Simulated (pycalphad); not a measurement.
## Freezing of Mg-Li-Al alloys with rising Li

Source of the numbers: pycalphad with the COST 507 light-alloy database (1999); pressure 1 atm. The data set is of 1999 and partly superseded. Phase fractions are per mole of atoms.

Scheil-Gulliver runs (no diffusion in the solid, steps of 2 K) beside full equilibrium.

```tsv
alloy	liquidus (°C)	Scheil, half solid (°C)	Scheil, 80 % solid (°C)	Scheil, invariant end (°C)	liquid left at that end	equilibrium solidus (°C)
Mg-1.554Li-10.48Al (wt.%)	586	545	424	378	0.15	437
Mg-2.378Li-10.69Al (wt.%)	…	…	…	378	…	…
Mg-3.233Li-10.9Al (wt.%)	574	525	413	378	0.07	415
```

Problem. What belongs in the gaps?

Solution. 
- Mg-2.378Li-10.69Al (wt.%), liquidus (°C): 580
- Mg-2.378Li-10.69Al (wt.%), Scheil, half solid (°C): 536
- Mg-2.378Li-10.69Al (wt.%), Scheil, 80 % solid (°C): 402
- Mg-2.378Li-10.69Al (wt.%), liquid left at that end: 0.11
- Mg-2.378Li-10.69Al (wt.%), equilibrium solidus (°C): 413
